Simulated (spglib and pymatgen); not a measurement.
**Sm$_{5}$Ru$_{2}$ in C2/c**

Space group C2/c (No. 15); a = 16.182 Å, b = 6.511 Å, c = 7.290 Å, α = 90.00°, β = 96.79°, γ = 90.00°

| atom | site | symmetry | x | y | z |
|---|---|---|---|---|---|
| Sm | 8f | 1 | 0.4067 | 0.3879 | 0.0891 |
| Sm | 8f | 1 | 0.2158 | 0.4261 | 0.3135 |
| Sm | 4e | 2 | 0.0000 | 0.4239 | 0.2500 |
| Ru | 8f | 1 | 0.1109 | 0.7177 | 0.0736 |

Q: Generate every atomic position in the conventional cell.

A: 28 atoms, in fractional coordinates:

```json
[
 {"atom": "Sm", "x": "0.0933", "y": "0.1121", "z": "0.9109"},
 {"atom": "Sm", "x": "0.0933", "y": "0.8879", "z": "0.4109"},
 {"atom": "Sm", "x": "0.4067", "y": "0.3879", "z": "0.0891"},
 {"atom": "Sm", "x": "0.4067", "y": "0.6121", "z": "0.5891"},
 {"atom": "Sm", "x": "0.5933", "y": "0.3879", "z": "0.4109"},
 {"atom": "Sm", "x": "0.5933", "y": "0.6121", "z": "0.9109"},
 {"atom": "Sm", "x": "0.9067", "y": "0.1121", "z": "0.5891"},
 {"atom": "Sm", "x": "0.9067", "y": "0.8879", "z": "0.0891"},
 {"atom": "Sm", "x": "0.2158", "y": "0.4261", "z": "0.3135"},
 {"atom": "Sm", "x": "0.2158", "y": "0.5739", "z": "0.8135"},
 {"atom": "Sm", "x": "0.2842", "y": "0.0739", "z": "0.6865"},
 {"atom": "Sm", "x": "0.2842", "y": "0.9261", "z": "0.1865"},
 {"atom": "Sm", "x": "0.7158", "y": "0.0739", "z": "0.8135"},
 {"atom": "Sm", "x": "0.7158", "y": "0.9261", "z": "0.3135"},
 {"atom": "Sm", "x": "0.7842", "y": "0.4261", "z": "0.1865"},
 {"atom": "Sm", "x": "0.7842", "y": "0.5739", "z": "0.6865"},
 {"atom": "Sm", "x": "0.0000", "y": "0.4239", "z": "0.2500"},
 {"atom": "Sm", "x": "0.0000", "y": "0.5761", "z": "0.7500"},
 {"atom": "Sm", "x": "0.5000", "y": "0.0761", "z": "0.7500"},
 {"atom": "Sm", "x": "0.5000", "y": "0.9239", "z": "0.2500"},
 {"atom": "Ru", "x": "0.1109", "y": "0.2823", "z": "0.5736"},
 {"atom": "Ru", "x": "0.1109", "y": "0.7177", "z": "0.0736"},
 {"atom": "Ru", "x": "0.3891", "y": "0.2177", "z": "0.4264"},
 {"atom": "Ru", "x": "0.3891", "y": "0.7823", "z": "0.9264"},
 {"atom": "Ru", "x": "0.6109", "y": "0.2177", "z": "0.0736"},
 {"atom": "Ru", "x": "0.6109", "y": "0.7823", "z": "0.5736"},
 {"atom": "Ru", "x": "0.8891", "y": "0.2823", "z": "0.9264"},
 {"atom": "Ru", "x": "0.8891", "y": "0.7177", "z": "0.4264"}
]
```

The structure is the DFT-relaxed one (GGA, GGA+U or r2SCAN) of Materials Project entry mp-1104159. By spglib and pymatgen, symprec 0.01 Å.
